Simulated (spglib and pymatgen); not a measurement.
# Rb2MoAs2O9 in P-1

Space group P-1 (No. 2); a = 7.6661 Å, b = 7.7936 Å, c = 9.2330 Å, α = 70.17°, β = 77.63°, γ = 87.99°

| atom | site | symmetry | x | y | z |
|---|---|---|---|---|---|
| Rb | 2i | 1 | 0.0836 | 0.7474 | 0.6345 |
| Rb | 2i | 1 | 0.1896 | 0.8314 | 0.1188 |
| Mo | 2i | 1 | 0.4261 | 0.2367 | 0.2547 |
| As | 2i | 1 | 0.6834 | 0.6520 | 0.0982 |
| As | 2i | 1 | 0.3277 | 0.1640 | 0.6423 |
| O | 2i | 1 | 0.2691 | 0.0525 | 0.3354 |
| O | 2i | 1 | 0.4830 | 0.2224 | 0.4627 |
| O | 2i | 1 | 0.2870 | 0.4219 | 0.2327 |
| O | 2i | 1 | 0.6551 | 0.0599 | 0.2454 |
| O | 2i | 1 | 0.6692 | 0.4193 | 0.1606 |
| O | 2i | 1 | 0.4310 | 0.2966 | 0.7295 |
| O | 2i | 1 | 0.1129 | 0.2487 | 0.9752 |
| O | 2i | 1 | 0.1191 | 0.2193 | 0.6244 |
| O | 2i | 1 | 0.4614 | 0.2468 | 0.0275 |

List all atoms of the conventional cell.

28 atoms, in fractional coordinates:

```
atom       x       y       z
----  ------  ------  ------
Rb    0.0836  0.7474  0.6345
Rb    0.9164  0.2526  0.3655
Rb    0.1896  0.8314  0.1188
Rb    0.8104  0.1686  0.8812
Mo    0.4261  0.2367  0.2547
Mo    0.5739  0.7633  0.7453
As    0.3166  0.3480  0.9018
As    0.6834  0.6520  0.0982
As    0.3277  0.1640  0.6423
As    0.6723  0.8360  0.3577
O     0.2691  0.0525  0.3354
O     0.7309  0.9475  0.6646
O     0.4830  0.2224  0.4627
O     0.5170  0.7776  0.5373
O     0.2870  0.4219  0.2327
O     0.7130  0.5781  0.7673
O     0.3449  0.9401  0.7546
O     0.6551  0.0599  0.2454
O     0.3308  0.5807  0.8394
O     0.6692  0.4193  0.1606
O     0.4310  0.2966  0.7295
O     0.5690  0.7034  0.2705
O     0.1129  0.2487  0.9752
O     0.8871  0.7513  0.0248
O     0.1191  0.2193  0.6244
O     0.8809  0.7807  0.3756
O     0.4614  0.2468  0.0275
O     0.5386  0.7532  0.9725
```

Structure: Materials Project mp-555873, relaxed with DFT. By spglib and pymatgen, symprec 0.01 Å.
